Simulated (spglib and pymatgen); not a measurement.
# Y4Ga12Fe in Im-3m

```cif
data_Fe2Ga24Y8
_chemical_formula_sum 'Y8 Ga24 Fe2'
_space_group_name_H-M_alt 'Im-3m'
_space_group_IT_number 229
_space_group_name_Hall '-I 4 2 3'
_cell_length_a 8.54589
_cell_length_b 8.54589
_cell_length_c 8.54589
_cell_angle_alpha 90.000
_cell_angle_beta 90.000
_cell_angle_gamma 90.000
loop_
_atom_site_label
_atom_site_type_symbol
_atom_site_symmetry_multiplicity
_atom_site_Wyckoff_symbol
_atom_site_fract_x
_atom_site_fract_y
_atom_site_fract_z
_atom_site_occupancy
Y1 Y 8 c 0.25000 0.25000 0.25000 1
Ga1 Ga 12 d 0.00000 0.25000 0.50000 1
Ga2 Ga 12 e 0.00000 0.00000 0.28959 1
Fe1 Fe 2 a 0.00000 0.00000 0.00000 1
```

### Question
Do the factor-group analysis of the Γ-point phonons.

### Answer
Point group m-3m, 17 atoms in the primitive cell, 51 modes. Γ = A1g + A2g + 2Eg + 2T1g + 2T2g + A2u + Eu + 7T1u + 3T2u. Acoustic: T1u. IR active: 6T1u. Raman active: A1g + 2Eg + 2T2g. Silent: A2g + 2T1g + A2u + Eu + 3T2u. (Labels as in phonopy's character tables, standard setting.)

Coordinates from mp-1106026 of the Materials Project (computed, not measured). Worked out with spglib and pymatgen to 0.01 Å.
